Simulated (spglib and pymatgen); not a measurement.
```cif
data_Na4O16Pb4Rb12
_chemical_formula_sum 'Rb12 Na4 Pb4 O16'
_space_group_name_H-M_alt 'P21/c'
_space_group_IT_number 14
_space_group_name_Hall '-P 2ybc'
_cell_length_a 11.17309
_cell_length_b 6.78049
_cell_length_c 11.29167
_cell_angle_alpha 90.000
_cell_angle_beta 111.649
_cell_angle_gamma 90.000
loop_
_atom_site_label
_atom_site_type_symbol
_atom_site_symmetry_multiplicity
_atom_site_Wyckoff_symbol
_atom_site_fract_x
_atom_site_fract_y
_atom_site_fract_z
_atom_site_occupancy
Rb1 Rb 4 e 0.31890 0.12090 0.39290 1
Rb2 Rb 4 e 0.03370 0.82370 0.17170 1
Rb3 Rb 4 e 0.54420 0.10720 0.18790 1
Na1 Na 4 e 0.12510 0.38060 0.10910 1
Pb1 Pb 4 e 0.75870 0.14260 0.00970 1
O1 O 4 e 0.42870 0.73820 0.05440 1
O2 O 4 e 0.89550 0.37350 0.04530 1
O3 O 4 e 0.79550 0.00580 0.18780 1
O4 O 4 e 0.22900 0.07550 0.11880 1
```

Problem. Decompose the zone-centre vibrations into irreducible representations and say which are IR or Raman active.

Solution. Point group 2/m, 36 atoms in the primitive cell, 108 modes. Γ = 27Ag + 27Bg + 27Au + 27Bu. Acoustic: Au + 2Bu. IR active: 26Au + 25Bu. Raman active: 27Ag + 27Bg. Silent: none. (Labels as in phonopy's character tables, standard setting.)

Problem. State what symmetry allows for the dielectric, piezoelectric and elastic tensors.

Solution. 
```
Quantity                                                                                                    Result
------------------------  ----------------------------------------------------------------------------------------
Point group                                                                                                    2/m
Centre of inversion                                                                                            yes
Chiral (Sohncke) group                                                                                          no
Spontaneous polarisation                                                                                 forbidden
Dielectric tensor                                                       4 independent; non-zero ε11, ε22, ε33, ε13
Piezoelectric tensor                                                                                      all zero
Elastic tensor            13 independent; non-zero C11, C12, C13, C15, C22, C23, C25, C33, C35, C44, C46, C55, C66
```

(Cartesian frame: b along y, a along x; Voigt indices.)

The structure is the DFT-relaxed one (GGA, GGA+U or r2SCAN) of Materials Project entry mp-554584. Analysis: spglib and pymatgen, 0.01 Å.
